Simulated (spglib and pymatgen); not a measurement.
Film: TmCd2, P6/mmm (No. 191), a = b = 4.8771 Å, c = 3.4204 Å, α = β = 90.00°, γ = 120.00°.

Substrate: GaN, P6₃mc (No. 186), a = b = 3.1889 Å, c = 5.1924 Å, α = β = 90.00°, γ = 120.00°; face (100).

How well do low-index faces of TmCd2 match GaN (100)? Give a small common cell within about 3 % in length and 1 % in angle.

Several could match; the one computed here: lattice matching after Zur and McGill, cells up to 250 Å², about 3 % in length and 1 % in angle, strain as put on the film; geometry alone, chemistry at the interface ignored.

```tsv
film face	film meshes	substrate meshes	area (Å²)	side 1 (Å)	side 2 (Å)	angle (°)	strain 1 (%)	strain 2 (%)
(001)	12	15	248.4	9.57	25.96	90.0	-1.9	+2.4
(100)	6	6	99.3	9.57	10.38	90.0	-1.9	+1.2
(110)	4	7	115.9	10.86	10.89	78.6	-0.1	+0.1
(101)	9	15	248.4	6.09	40.77	89.1	+2.3	+1.8
```

GaN: Structure: Materials Project mp-804, relaxed with DFT.

Coordinates from mp-11311 of the Materials Project (computed, not measured). By spglib and pymatgen, symprec 0.01 Å.
